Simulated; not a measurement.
Molecule: C$_{3}$H$_{9}$O, charge 1, multiplicity 1. It need not be the lowest isomer of its formula. 
Geometry from a B3LYP-D3(BJ)/def2-TZVP optimisation:
```
C
H 1 1.0884
C 1 1.4966 2 113.36
H 3 1.0894 1 111.65 2 174.09
H 3 1.0910 4 110.16 1 125.79
H 3 1.0925 4 108.19 5 116.48
C 1 1.4966 2 113.36 3 -137.11
H 7 1.0894 1 111.65 2 -174.09
H 7 1.0910 8 110.16 1 -125.79
H 7 1.0925 8 108.19 9 -116.48
O 1 1.6223 2 101.88 3 111.44
H 11 0.9745 1 113.58 2 63.17
H 11 0.9745 12 109.74 1 128.33
```
Charge +1, spin multiplicity 1.

Basis-set convergence of Hartree-Fock and CCSD(T) correlation energies (hartree) with the program. Valence correlation only, unless marked. No spin-orbit coupling. No relativistic terms.

```json
[
 {"basis": "cc-pVDZ", "functions": "101", "E(HF)": "-193.45769", "E(corr, CCSD(T))": "-0.69086", "rough core time": "under 20 s"},
 {"basis": "cc-pVTZ", "functions": "246", "E(HF)": "(withheld)", "E(corr, CCSD(T))": "(withheld)", "rough core time": "2.3 min"}
]
```

Problem. Some entries are withheld; supply them.

Solution. 
- cc-pVTZ, E(HF): -193.51794
- cc-pVTZ, E(corr, CCSD(T)): -0.83980
